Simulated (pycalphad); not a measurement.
An equivalent pycalphad script:

```python
from pycalphad import Database, equilibrium, calculate, variables as v
import numpy as np
db = Database('COST507.tdb')
comps = ['AL', 'W', 'VA']
phases = ['AL12W', 'AL2W', 'AL4W', 'AL5W', 'AL77W23', 'AL7W3', 'BCC_A2', 'FCC_A1', 'LIQUID']
eq = equilibrium(db, comps, phases, {v.X('W'): 0.3795, v.T: np.arange(3050, 499, -75), v.P: 101325, v.N: 1}, output=['HM', 'SM'])
```

Source of the numbers: pycalphad with the COST 507 light-alloy database (1999); pressure 1 atm. No gas phase is included, though pure Al would boil below 2777 °C. The database dates from 1999; later assessments differ in places, in temperatures and in the compounds included. Phase fractions are per mole of atoms. Kinetics are ignored, which matters at the lower temperatures.

Results at three of the temperatures:

```
T = 2150.00 K, P = 101325 Pa, N = 1 mol of atoms
G = -141826 J/mol, H = 62279 J/mol, S = 94.93 J/(mol K)  (SER reference)
chemical potentials (J/mol): Al -146604, W -134014
phase             fraction      x(Al)       x(W)
LIQUID              0.8304     0.7312     0.2688
BCC_A2              0.1696     0.0784     0.9216
```

```
T = 1700.00 K, P = 101325 Pa, N = 1 mol of atoms
G = -101090 J/mol, H = 45062 J/mol, S = 85.97 J/(mol K)  (SER reference)
chemical potentials (J/mol): Al -103594, W -96995
phase             fraction      x(Al)       x(W)
AL2W                0.9141     0.6667     0.3333
BCC_A2              0.0859     0.1290     0.8710
```

```
T = 1475.00 K, P = 101325 Pa, N = 1 mol of atoms
G = -83051 J/mol, H = 25419 J/mol, S = 73.54 J/(mol K)  (SER reference)
chemical potentials (J/mol): Al -85140, W -79637
phase             fraction      x(Al)       x(W)
AL4W                0.7270     0.8000     0.2000
BCC_A2              0.2730     0.1425     0.8575
```

Changes of the phase set, refined by bisection:

```tsv
T (°C)	phases above	phases below
2542.7	liquid	bcc + liquid
1652.5	bcc + liquid	AL2W + bcc
1329.5	AL2W + bcc	AL7W3 + bcc
1306.9	AL7W3 + bcc	AL77W23 + bcc
1297.9	AL77W23 + bcc	AL4W + bcc
```

Database names, with the compositions (at.%) that they take in these runs: AL2W: Al 67 W 33; AL4W: Al 80 W 20. BCC_A2 is bcc.
